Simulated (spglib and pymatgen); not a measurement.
Total pair distribution g(r) of the ideal crystal, all pairs weighted alike, broadened by a Gaussian of σ = 0.08 Å:

```
r (Å)  g(r)
-----  ----
2.3    0.00
2.4    0.03
2.5    0.50
2.6    2.32
2.7    3.35
2.8    2.40
2.9    1.99
3.0    1.49
3.1    0.57
3.2    0.21
3.3    0.51
3.4    0.86
3.5    1.14
3.6    1.25
3.7    0.86
3.8    0.87
3.9    1.81
4.0    2.22
4.1    1.19
4.2    0.37
4.3    0.42
4.4    0.53
4.5    0.55
4.6    0.87
4.7    1.49
4.8    1.67
4.9    1.29
5.0    0.79
5.1    0.69
5.2    0.59
5.3    0.48
5.4    0.77
5.5    0.91
5.6    0.98
5.7    0.80
5.8    0.51
5.9    0.75
6.0    1.10
```

Problem. Which structure gives this pair distribution?
A) NdCrS3, Pnma (No. 62), a = 7.8150 Å, b = 3.7819 Å, c = 13.0541 Å, α = β = γ = 90.00°
B) Tm2PbS4, Pnma (No. 62), a = 11.9567 Å, b = 3.9181 Å, c = 14.1833 Å, α = β = γ = 90.00°
C) Ca(TmS2)2, Pnma (No. 62), a = 12.8212 Å, b = 3.8479 Å, c = 12.9982 Å, α = β = γ = 90.00°
D) Nd(TmS2)3, P2₁/m (No. 11), a = 10.9530 Å, b = 3.9370 Å, c = 11.2182 Å, α = γ = 90.00°, β = 108.97°

Solution. D, Nd(TmS2)3, P2₁/m (No. 11), a = 10.9530 Å, b = 3.9370 Å, c = 11.2182 Å, α = γ = 90.00°, β = 108.97°

Other candidates: Tm2PbS4, DFT-relaxed, Materials Project mp-1194087; Ca(TmS2)2, DFT-relaxed, Materials Project mp-1194132; NdCrS3, DFT-relaxed, Materials Project mp-15931.

Coordinates from mp-1209868 of the Materials Project (computed, not measured). By spglib and pymatgen, symprec 0.01 Å.
